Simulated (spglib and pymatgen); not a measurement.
## Ca2Co3O8 in C2/m

Space group C2/m (No. 12); a = 10.913 Å, b = 5.721 Å, c = 4.894 Å, α = γ = 90.00°, β = 109.35°

| atom | site | symmetry | x | y | z |
|---|---|---|---|---|---|
| Ca | 4i | m | 0.2726 | 0.0000 | 0.3265 |
| Co | 2c | 2/m | 0.5000 | 0.5000 | 0.5000 |
| Co | 4g | 2 | 0.0000 | 0.2570 | 0.0000 |
| O | 4i | m | 0.3999 | 0.0000 | 0.0385 |
| O | 4i | m | 0.0955 | 0.0000 | 0.9030 |
| O | 8j | 1 | 0.0975 | 0.2226 | 0.3909 |

Problem. List all atoms of the conventional cell.

Solution. 26 atoms, in fractional coordinates:

```csv
atom,x,y,z
Ca,0.2274,0.5000,0.6735
Ca,0.2726,0.0000,0.3265
Ca,0.7274,0.0000,0.6735
Ca,0.7726,0.5000,0.3265
Co,0.0000,0.0000,0.5000
Co,0.5000,0.5000,0.5000
Co,0.0000,0.2570,0.0000
Co,0.0000,0.7430,0.0000
Co,0.5000,0.2430,0.0000
Co,0.5000,0.7570,0.0000
O,0.1001,0.5000,0.9615
O,0.3999,0.0000,0.0385
O,0.6001,0.0000,0.9615
O,0.8999,0.5000,0.0385
O,0.0955,0.0000,0.9030
O,0.4045,0.5000,0.0970
O,0.5955,0.5000,0.9030
O,0.9045,0.0000,0.0970
O,0.0975,0.2226,0.3909
O,0.0975,0.7774,0.3909
O,0.4025,0.2774,0.6091
O,0.4025,0.7226,0.6091
O,0.5975,0.2774,0.3909
O,0.5975,0.7226,0.3909
O,0.9025,0.2226,0.6091
O,0.9025,0.7774,0.6091
```

Coordinates from mp-1408395 of the Materials Project (computed, not measured). By spglib and pymatgen, symprec 0.01 Å.
